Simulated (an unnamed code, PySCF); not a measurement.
Process, species as SMILES: C[CH]OC → C[C](C)O
Each molecule is optimised on its own at B3LYP-D3(BJ)/def2-TZVP (unnamed code), one conformer each, not searched for the lowest.

Quantity: isomerisation energy (0 K, with B3LYP-D3(BJ) harmonic zero-point energies from PySCF), in kcal/mol. Cores are frozen in the correlated levels unless marked. Open shells are spin-unrestricted. Spin-orbit coupling is left out. Non-relativistic. CBS(X,Y): correlation extrapolated as X^-3; Hartree-Fock from the larger set. The bracket is a focal-point correction in the basis named.

```tsv
level	program	isomerisation energy (kcal/mol)	minus last row
r2SCAN/def2-TZVPD	unnamed code	-13.8	-0.1
B3LYP/def2-TZVPD	unnamed code	-12.0	1.7
PBE0/def2-SVP	unnamed code	-13.3	0.4
MP2/6-31G	unnamed code	-14.6	-0.9
CCSD/cc-pVDZ	unnamed code	-13.2	0.5
CCSD(T)/cc-pVDZ	unnamed code	-13.1	0.6
RI-MP2/CBS(cc-pVTZ,cc-pVQZ)+[CCSD(T)-MP2]/cc-pVDZ	unnamed code	-13.7	0.0
```
